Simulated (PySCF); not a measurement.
CH₆SiSn, SMILES [CH3][Sn][SiH3] (connectivity only; charge and spin as stated), neutral, multiplicity 1.

Geometry: B3LYP-D3(BJ)/def2-SVP. The def2 effective core potentials stand for the cores of Sn; spin–orbit coupling is left out.

Level of theory: PBE/def2-TZVPD run with PySCF.

Symmetry labels are those of the subgroup Cs that the program uses (full group Cs).

Computed valence orbital energies around the gap with their symmetry:
```
orbital  symmetry  energy (eV)
-------  --------  -----------
HOMO−7         A'       -12.91
HOMO−6         A'       -10.74
HOMO−5         A'        -9.63
HOMO−4         A"        -9.60
HOMO−3         A"        -8.14
HOMO−2         A'        -8.08
HOMO−1         A'        -6.25
HOMO           A'        -5.24
LUMO           A"        -3.67
LUMO+1         A'        -0.94
LUMO+2         A'        -0.40
LUMO+3         A'        -0.30
```
